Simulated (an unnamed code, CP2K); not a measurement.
Code comparison for TiAu4 (P1, 5 atoms in the cell)

Self-consistent single point.

```
CELL_PARAMETERS angstrom
     -3.27483     3.27483     1.98183
      3.27483    -3.27483     1.98183
      3.27483     3.27483    -1.98183
ATOMIC_POSITIONS crystal
  Ti 0.00165 0.00838 0.00351
  Au 0.77043 0.58874 0.38596
  Au 0.20975 0.39311 0.59471
  Au 0.61094 0.21606 0.82646
  Au 0.40723 0.79371 0.18935
```

Shared settings, as the unnamed code writes them: kpoints.mp_grid.grid = 5 5 4; scf.occupations.method = gaussian; scf.occupations.width = 0.272 eV. Potentials and cutoffs stand in the table.

| code | model | pressure (GPa) | largest force (eV/Å) | cutoff |
|---|---|---|---|---|
| CP2K | LDA (Pade form), GPW, DZVP-MOLOPT-SR-GTH basis, GTH-PADE potentials (GTH_POTENTIALS) | -2.13 | 1.056 | grid 600 Ry |
| unnamed code | LDA (PW92), PAW files made with PBE | -7.78 | 0.807 | 420 eV |

Size of the force on each atom (eV/Å): Sizes of forces hide their directions.

| code | Ti1 | Au2 | Au3 | Au4 | Au5 |
|---|---|---|---|---|---|
| CP2K | 0.405 | 1.056 | 0.656 | 0.799 | 0.569 |
| unnamed code | 0.346 | 0.807 | 0.465 | 0.547 | 0.486 |

On the unnamed code's run: spin-orbit coupling is off. Spin polarisation is off.

The spread over the programs that give each value: pressure within 5.65 GPa; largest force within 0.249 eV/Å.

CP2K uses small atom-centred bases, whose incompleteness enters pressures, forces and empty levels differently from a plane-wave cutoff. The unnamed code's pressure is given at a fixed set of plane waves, as the other plane-wave codes print theirs; with its correction for the finite basis it is -7.73 GPa.

The starting cell comes from a database of computed structures (which also holds hypothetical and non-ambient phases and stackings), without a prior relaxation at this level. Its atoms were displaced at random from the sites of space group no. 87.

Left out of this page: Elk (not drawn, or without a comparable value).

Keys are those of the unnamed code.
